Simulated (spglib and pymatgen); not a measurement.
A powder of TbAgSe₂ is tetragonal.

Simulated powder pattern, Cu Kα, λ = 1.54184 Å (kinematic, ideal powder, no thermal factors, no anomalous dispersion; the 18 strongest lines at most, above 1 %, up to 2θ = 90°):

```tsv
2θ (°)	I/Imax (%)
17.08	6.5
26.44	20
29.66	55
31.10	100
43.51	77
44.56	37
50.70	4.1
52.00	2.5
52.57	6.3
54.44	39
61.57	6.2
64.85	12
69.77	3.0
70.59	16
72.90	16
73.67	16
79.13	12
81.36	24
```

Problem. Assign Miller indices and find the cell.

Solution. Centring I, a = b = 5.751 Å, c = 12.049 Å, α = β = γ = 90.00°. Lines: 17.08° (101), 26.44° (112), 29.66° (004), 31.10° (200), 43.51° (204), 44.56° (220), 50.70° (116), 52.00° (215), 52.57° (312), 54.44° (224), 61.57° (008), 64.85° (400), 69.77° (316), 70.59° (208), 72.90° (404), 73.67° (420), 79.13° (228), 81.36° (424). The structure behind the pattern has space group I4₁md (No. 109); the lines alone need not fix it.

The structure is the DFT-relaxed one (GGA, GGA+U or r2SCAN) of Materials Project entry mp-979271. Worked out with spglib and pymatgen to 0.01 Å.
